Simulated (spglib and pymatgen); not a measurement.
**BaSrDySbO6 in F-43m**

Space group F-43m (No. 216); a = b = c = 8.4625 Å, α = β = γ = 90.00°

```json
[
 {"atom": "Ba", "site": "4c", "symmetry": "-43m", "x": "0.2500", "y": "0.2500", "z": "0.2500"},
 {"atom": "Sr", "site": "4d", "symmetry": "-43m", "x": "0.7500", "y": "0.7500", "z": "0.7500"},
 {"atom": "Dy", "site": "4a", "symmetry": "-43m", "x": "0.0000", "y": "0.0000", "z": "0.0000"},
 {"atom": "Sb", "site": "4b", "symmetry": "-43m", "x": "0.5000", "y": "0.5000", "z": "0.5000"},
 {"atom": "O", "site": "24f", "symmetry": "2.mm", "x": "0.0000", "y": "0.0000", "z": "0.2629"}
]
```

Do the factor-group analysis of the Γ-point phonons.

Point group -43m, 10 atoms in the primitive cell, 30 modes. Γ = A1 + E + 2T1 + 7T2. Acoustic: T2. IR active: 6T2. Raman active: A1 + E + 6T2. Silent: 2T1. (Labels as in phonopy's character tables, standard setting.)

Coordinates from mp-1519060 of the Materials Project (computed, not measured). By spglib and pymatgen, symprec 0.01 Å.
